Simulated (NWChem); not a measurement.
Species: C$_{2}$H$_{10}$BN; SMILES of its parts CBC.N

```xyz
14

B     -0.1148     0.0002    -0.4473
H      0.0170     0.0001    -1.6754
C     -0.7749    -1.3632     0.1162
H     -0.8254    -1.4002     1.2218
H     -0.2630    -2.2840    -0.2201
H     -1.8154    -1.4483    -0.2392
C     -0.7716     1.3652     0.1162
H     -0.8219     1.4024     1.2219
H     -1.8118     1.4528    -0.2391
H     -0.2573     2.2847    -0.2200
N      1.4565    -0.0018     0.0828
H      1.9550     0.8242    -0.2500
H      1.9529    -0.8291    -0.2499
H      1.4943    -0.0017     1.1043
```
Atoms are numbered in this order, from 1.

All runs: NWChem. Pople sets run with spherical d functions. Geometry: optimised at PBE0/def2-SVP. No frequency run checked for a minimum. GIAO values for the isolated, static molecule; σ is the absolute isotropic shielding, δ = σ(reference) − σ with the isolated reference molecule computed at the same levels (11B: boron trifluoride, 13C: tetramethylsilane, 1H: tetramethylsilane, 15N: ammonia).

**Question.** Predict the results for B3LYP/6-311G**. Quantities: δ B1 (ppm); δ H2 (ppm); δ C3 (ppm); δ H4 (rotor mean) (ppm); δ N11 (ppm); δ H12 (rotor mean) (ppm).

**Answer.** 
| Item | Result |
|---|---|
| δ B1 (ppm) | -20.0 |
| δ H2 (ppm) | 2.79 |
| δ C3 (ppm) | 9.0 |
| δ H4 (rotor mean) (ppm) | -0.17 |
| δ N11 (ppm) | 64.6 |
| δ H12 (rotor mean) (ppm) | 2.23 |
